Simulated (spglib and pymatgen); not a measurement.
Space group Pnma (No. 62); a = 8.9643 Å, b = 4.1081 Å, c = 11.7776 Å, α = β = γ = 90.00°

```
atom  site  symmetry       x       y       z
----  ----  --------  ------  ------  ------
Ni      4c       .m.  0.0865  0.2500  0.4823
Bi      4c       .m.  0.3044  0.2500  0.1096
Bi      4c       .m.  0.3729  0.2500  0.4182
Bi      4c       .m.  0.0962  0.7500  0.3295
```

Do the factor-group analysis of the Γ-point phonons.

Point group mmm, 16 atoms in the primitive cell, 48 modes. Γ = 8Ag + 4B1g + 8B2g + 4B3g + 4Au + 8B1u + 4B2u + 8B3u. Acoustic: B1u + B2u + B3u. IR active: 7B1u + 3B2u + 7B3u. Raman active: 8Ag + 4B1g + 8B2g + 4B3g. Silent: 4Au. (Labels as in phonopy's character tables, standard setting.)

Which tensor components does the point group allow?


| Property | Value |
|---|---|
| Point group | mmm |
| Centre of inversion | yes |
| Chiral (Sohncke) group | no |
| Spontaneous polarisation | forbidden |
| Dielectric tensor | 3 independent; non-zero ε11, ε22, ε33 |
| Piezoelectric tensor | all zero |
| Elastic tensor | 9 independent; non-zero C11, C12, C13, C22, C23, C33, C44, C55, C66 |

(Cartesian frame: a along x, b in the xy plane; Voigt indices.)

The structure is the DFT-relaxed one (GGA, GGA+U or r2SCAN) of Materials Project entry mp-23179. (spglib and pymatgen; tolerance 0.01 Å.)
